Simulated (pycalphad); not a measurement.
Computed with pycalphad from the COST 507 light-alloy database (1999), at 1 atm. The database dates from 1999; later assessments differ in places, in temperatures and in the compounds included. Diffusion is slow at the low end, where real alloys seldom reach equilibrium.

## Fe-2.37Ti (at.%): equilibrium cooling sequence

```tsv
T (K)	phases above	phases below
1777.0	liquid	bcc + liquid
1730.0	bcc + liquid	bcc
1028.8	bcc	bcc + LAVES_C14
```

Changes were sought between steps of 75 K, so a narrower field can be missed.

Database names, with the compositions (at.%) that they take in these runs: LAVES_C14: Fe 67-71 Ti 29-33.
